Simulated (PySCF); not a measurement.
Gas-phase reaction: CH₃CF₃ + C₄H₆ (butadiene) = 3 CH₂CHF

Computed with PySCF and rigid-rotor harmonic-oscillator thermochemistry at 1 bar. † marks an energy on the PBE0/def2-TZVP geometry and frequencies; other levels use their own. CCSD(T) freezes the core. All species are closed-shell singlets. CCSD(T) isn't extrapolated to the basis-set limit.

```csv
level,"ΔH°(298 K), kJ"
CCSD(T)/def2-SVP†,238
PBE/def2-SVP,[?]
r2SCAN/def2-TZVP†,[?]
LDA/def2-TZVP†,250
ωB97M-V/def2-TZVP†,214
```

Question: Some entries are withheld; supply them.

Answer: 
- PBE/def2-SVP, ΔH°(298 K), kJ: 227
- r2SCAN/def2-TZVP†, ΔH°(298 K), kJ: 223
